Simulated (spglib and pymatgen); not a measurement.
# Yb6Al7Cu16 structure problem

Space group Fm-3m (No. 225); a = 12.311 Å, b = 12.311 Å, c = 12.311 Å, α = 90.00°, β = 90.00°, γ = 90.00°

| atom | site | symmetry | x | y | z |
|---|---|---|---|---|---|
| Yb | 24e | 4m.m | 0.0000 | 0.0000 | 0.2872 |
| Al | 4a | m-3m | 0.0000 | 0.0000 | 0.0000 |
| Al | 24d | m.mm | 0.0000 | 0.2500 | 0.2500 |
| Cu | 32f | .3m | 0.1219 | 0.1219 | 0.1219 |
| Cu | 32f | .3m | 0.3281 | 0.3281 | 0.3281 |

Primitive lattice vectors (Å):
```
0.0000  6.1554  6.1554
6.1554  0.0000  6.1554
6.1554  6.1554  0.0000
```

Compute the reciprocal basis b1, b2, b3 (a_i·b_j = 2π δ_ij).

rows in 1/Å:
```
-0.5104   0.5104   0.5104
 0.5104  -0.5104   0.5104
 0.5104   0.5104  -0.5104
```

Zone volume 0.5318 Å⁻³.

How many irreducible k-points remain of a Γ-centred 3×3×3 mesh, with time reversal?

4 of 27.

The structure is the DFT-relaxed one (GGA, GGA+U or r2SCAN) of Materials Project entry mp-1193533. (spglib and pymatgen; tolerance 0.01 Å.)
